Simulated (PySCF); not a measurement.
Gas-phase reaction: 2 CH₃CO (acetyl) + C₂H₆ → 2 O + 3 C₂H₄

Method: PySCF energies (xtb for GFN2) plus ideal-gas RRHO corrections (1 bar). 'Table' is the NASA 1993 thermochemical table (part measured, part estimated). † marks an energy on the PBE0/def2-TZVP geometry and frequencies; other levels use their own. MP2 and CCSD(T) freeze the core. 6-31G* has spherical d functions here. Open shells (unrestricted): CH₃CO (acetyl) (multiplicity 2), O (multiplicity 3, electronic degeneracy 9); the rest are closed-shell singlets. GFN2 has no spin-polarisation term. Spin-orbit splitting is ignored; it lowers the true energy and changes the entropy of O. B3LYP is the form with VWN-RPA correlation. MP2 isn't extrapolated to the basis-set limit; its ΔH°(298 K) is 788.7 kJ in def2-SVP and 800.0 kJ in def2-TZVPP. CCSD(T) isn't extrapolated to the basis-set limit; its ΔH°(298 K) is 716.1 kJ in def2-SVP and 727.2 kJ in def2-TZVPP. The harmonic model lacks anharmonicity and excited electronic states, which grow with temperature; levels with a mode under 35 cm⁻¹ are left out. Internal rotation in CH₃CO (acetyl), C₂H₆ is treated as a harmonic vibration of one conformer, which makes the entropy rough. The table's entry may be an old estimate for CH₃CO (acetyl) (not checked at source).

```tsv
level	ΔH°(298 K), kJ	minus table	ΔG°(1600 K), kJ
table	784.9	-	419.1
B3LYP/6-31G*	788.9	4.0	436.3
B3LYP/def2-TZVP†	764.8	-20.1	412.4
CCSD(T)/def2-SVP†	716.1	-68.8	363.7
GFN2-xTB	1405.9	621.0	1057.5
MP2/def2-SVP†	788.7	3.8	436.3
MP2/def2-TZVPP†	800.0	15.1	447.6
PBE0/def2-SVP†	820.2	35.3	467.8
PBE0/def2-TZVP	792.7	7.8	440.3
LDA/def2-TZVP†	1036.8	251.9	684.4
```
